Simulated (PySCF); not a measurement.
Gas-phase reaction: InI3 + 6 InCl2 ⇌ 3 InI + 4 InCl3

Energies from PySCF (xtb for GFN2), thermal terms from the rigid-rotor harmonic-oscillator model, ideal gas at 1 bar. † marks an energy on the PBE0/def2-TZVP geometry and frequencies; other levels use their own. MP2 and CCSD(T) freeze the core. Open shells (unrestricted): InCl2 (multiplicity 2); the rest are closed-shell singlets. GFN2 has no spin-polarisation term. B3LYP is the form with VWN-RPA correlation. I, In: scalar-relativistic def2 core potential, no spin-orbit coupling. InCl2: computed as isolated molecules; such fragments, hydroxides, amides, oligomers or adducts are transient or little studied in the gas. MP2 isn't extrapolated to the basis-set limit; its ΔH°(298 K) is -502.5 kJ in def2-SVP and -553.7 kJ in def2-TZVPP. CCSD(T) isn't extrapolated to the basis-set limit; its ΔH°(298 K) is -522.5 kJ in def2-SVP and -519.2 kJ in def2-TZVPP. The harmonic model lacks anharmonicity and excited electronic states, which grow with temperature; levels with a mode under 35 cm⁻¹ are left out. Soft modes under 120 cm⁻¹ make the harmonic entropy rough for InI3, InCl2, InCl3.

ΔH° and ΔS° at 298 K: B3LYP/def2-TZVP† -461 kJ, -117 J/K; BLYP/def2-TZVP† -437 kJ, -117 J/K; CCSD(T)/def2-SVP† -523 kJ, -117 J/K; GFN2-xTB -398 kJ, -131 J/K; M06-2X/def2-TZVP† -440 kJ, -117 J/K; MP2/def2-SVP† -503 kJ, -117 J/K.

**Question.** With the heat capacities included, give log10 K (1 bar) at 600, 800, 1000, 1400, 1600 K from B3LYP/def2-TZVP†, BLYP/def2-TZVP†, CCSD(T)/def2-SVP†, GFN2-xTB, M06-2X/def2-TZVP†, MP2/def2-SVP†.

**Answer.** 
| T (K) | B3LYP/def2-TZVP† | BLYP/def2-TZVP† | CCSD(T)/def2-SVP† | GFN2-xTB | M06-2X/def2-TZVP† | MP2/def2-SVP† |
|---|---|---|---|---|---|---|
| 600 | 34.1 | 32.0 | 39.5 | 27.9 | 32.3 | 37.7 |
| 800 | 24.2 | 22.6 | 28.2 | 19.3 | 22.8 | 26.9 |
| 1000 | 18.2 | 17.0 | 21.4 | 14.2 | 17.2 | 20.4 |
| 1400 | 11.5 | 10.6 | 13.8 | 8.4 | 10.7 | 13.0 |
| 1600 | 9.4 | 8.6 | 11.4 | 6.6 | 8.7 | 10.8 |
